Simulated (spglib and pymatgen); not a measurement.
## BaH₅ClO₃: one structure

```
CELL_PARAMETERS angstrom
      4.56018     0.00000     0.00000
      0.00000     4.56018     0.00000
      0.00000     0.00000    11.68674
ATOMIC_POSITIONS crystal
  Ba 0.00000 0.50000 0.82089
  Ba 0.50000 0.00000 0.17911
  H  0.18148 0.00000 0.63053
  H  0.50000 0.68148 0.63053
  H  0.81852 0.00000 0.63053
  H  0.50000 0.31852 0.63053
  H  0.68148 0.50000 0.36947
  H  0.00000 0.81852 0.36947
  H  0.31852 0.50000 0.36947
  H  0.00000 0.18148 0.36947
  H  0.50000 0.00000 0.49121
  H  0.00000 0.50000 0.50879
  Cl 0.50000 0.00000 0.90654
  Cl 0.00000 0.50000 0.09346
  O  0.00000 0.00000 0.68168
  O  0.50000 0.50000 0.68168
  O  0.50000 0.50000 0.31832
  O  0.00000 0.00000 0.31832
  O  0.50000 0.00000 0.57419
  O  0.00000 0.50000 0.42581
```

Task: Give it as an XYZ file.

Result: 
```xyz
20
Lattice="4.5602 0.0000 0.0000 0.0000 4.5602 0.0000 0.0000 0.0000 11.6867" Properties=species:S:1:pos:R:3 pbc="T T T"
Ba     0.0000     2.2801     9.5935
Ba     2.2801     0.0000     2.0932
H      0.8276     0.0000     7.3688
H      2.2801     3.1077     7.3688
H      3.7326     0.0000     7.3688
H      2.2801     1.4525     7.3688
H      3.1077     2.2801     4.3179
H      0.0000     3.7326     4.3179
H      1.4525     2.2801     4.3179
H      0.0000     0.8276     4.3179
H      2.2801     0.0000     5.7406
H      0.0000     2.2801     5.9461
Cl     2.2801     0.0000    10.5945
Cl     0.0000     2.2801     1.0922
O      0.0000     0.0000     7.9666
O      2.2801     2.2801     7.9666
O      2.2801     2.2801     3.7201
O      0.0000     0.0000     3.7201
O      2.2801     0.0000     6.7104
O      0.0000     2.2801     4.9763
```

The structure is the DFT-relaxed one (GGA, GGA+U or r2SCAN) of Materials Project entry mp-642834. By spglib and pymatgen, symprec 0.01 Å.
